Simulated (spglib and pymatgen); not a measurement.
**BaAl₂(SiO₄)₂ structure problem**

Space group P-3 (No. 147); a = b = 5.345 Å, c = 7.963 Å, α = β = 90.00°, γ = 120.00°

| atom | site | symmetry | x | y | z |
|---|---|---|---|---|---|
| Ba | 1a | -3.. | 0.0000 | 0.0000 | 0.0000 |
| Al | 2d | 3.. | 0.3333 | 0.6667 | 0.2969 |
| Si | 2d | 3.. | 0.6667 | 0.3333 | 0.2865 |
| O | 2d | 3.. | 0.6667 | 0.3333 | 0.4874 |
| O | 6g | 1 | 0.4376 | 0.0112 | 0.2096 |

Problem. Which reflections appear in the electron diffraction pattern down [101]?

Solution. one of each Friedel pair, out to 0.68 1/Å (kinematic intensities, thin crystal, no double diffraction; above 0.5 % of the strongest):

| hkl | g (1/Å) | d (Å) | I (%) |
|---|---|---|---|
| 010 | 0.216 | 4.629 | 1.9 |
| 1 0 -1 | 0.250 | 4.002 | 67 |
| 1 -1 -1 | 0.250 | 4.002 | 100 |
| 1 1 -1 | 0.395 | 2.534 | 13 |
| 1 -2 -1 | 0.395 | 2.534 | 13 |
| 020 | 0.432 | 2.314 | 23 |
| 2 -1 -2 | 0.451 | 2.219 | 2.0 |
| 2 0 -2 | 0.500 | 2.001 | 2.9 |
| 2 -2 -2 | 0.500 | 2.001 | 4.1 |
| 1 2 -1 | 0.585 | 1.709 | 6.1 |
| 1 -3 -1 | 0.585 | 1.709 | 6.9 |
| 2 1 -2 | 0.624 | 1.602 | 15 |
| 2 -3 -2 | 0.624 | 1.602 | 15 |
| 030 | 0.648 | 1.543 | 73 |
| 3 -1 -3 | 0.685 | 1.461 | 2.4 |
| 3 -2 -3 | 0.685 | 1.461 | 2.2 |

Coordinates from mp-1019535 of the Materials Project (computed, not measured). Analysis: spglib and pymatgen, 0.01 Å.
